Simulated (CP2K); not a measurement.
Troubleshooting CP2K: a failed run on a sheet of Ta2N (3 atoms in the cell). The aim is a self-consistent single point with DFT PBE, GPW, DZVP-MOLOPT-PBE-GTH basis, GTH-PBE potentials (POTENTIAL_UZH).

Cell that was meant: a = 2.8917 Å, b = 2.8917 Å, c = 16.3511 Å, α = 90.00°, β = 90.00°, γ = 120.00°.

Part of the input:

```
    &SCF
      SCF_GUESS ATOMIC
      EPS_SCF 1E-6
      MAX_SCF 5
      ADDED_MOS 6
      &DIAGONALIZATION
        ALGORITHM STANDARD
```

Output, abridged:

```
 SCF WAVEFUNCTION OPTIMIZATION

  Step     Update method      Time    Convergence         Total energy    Change
     1 NoMix/Diag. 0.20E+00      -     0.56791875      -127.7626647795 -1.28E+02
     2 Broy./Diag. 0.20E+00      -     0.26480971      -125.3444226019  2.42E+00
     3 Broy./Diag. 0.20E+00      -     0.15359687      -126.1655247289 -8.21E-01
     4 Broy./Diag. 0.20E+00      -     0.01559186      -126.3926487750 -2.27E-01
     5 Broy./Diag. 0.20E+00      -     0.01049962      -126.2044730935  1.88E-01
  Leaving inner SCF loop after reaching     5 steps.

  Overlap energy of the core charge distribution:               0.00000005981017
  Self energy of the core charge distribution:               -198.12045150802462
  Core Hamiltonian energy:                                     45.26621194544887
   [... lines left out ...]
  Fermi energy:                                                 0.03998860716372
  Total energy:                                              -126.20447309351741
   [... lines left out ...]
 * [ABORT]                                                                     *
 *  \___/     SCF run NOT converged. To continue the calculation regardless,   *
 *    |             please set the keyword IGNORE_CONVERGENCE_FAILURE.         *
 *  O/|                                                                        *
 * /| |                                                                        *
 * / \                                                            qs_scf.F:702 *
 *******************************************************************************

 ===== Routine Calling Stack =====

            4 scf_env_do_scf
            3 qs_energies
            2 qs_forces
            1 CP2K
Abort(1) on node 0 (rank 0 in comm 0): application called MPI_Abort(MPI_COMM_WORLD, 1) - process 0
```

Problem. Find the mistake and give the fix.

Solution. The fault is an iteration limit that is too low. The loop is cut before its threshold is met, so whatever is printed at the end is not self-consistent. To fix it, raise the limit, or leave it to the default. The run ended unconverged after 5 iterations.

The sound input it was made from differs as follows (other fixes are possible):
```diff
-      MAX_SCF 5
+      MAX_SCF 100
```

With that input, the run converged in 21 iterations: free energy E − TS -3435.5459 eV; Fermi level (on the code's own zero) 1.49 eV; pressure averaged over the cell with its vacuum 14.58 GPa; largest force (vector length) 2.786 eV/Å (DFT PBE, GPW, DZVP-MOLOPT-PBE-GTH basis, GTH-PBE potentials (POTENTIAL_UZH)).

On the sound input: the starting cell was generated: these elements placed on a structure prototype, without a prior relaxation; it need not be a known phase or ordering of this composition. Its atoms were displaced at random. Spin polarisation is off; with an odd number of electrons in the cell that forces a metal, and a magnetic state may lie lower. Values carry the incompleteness of an atom-centred basis. Forces in this geometry exceed 1 eV/Å.
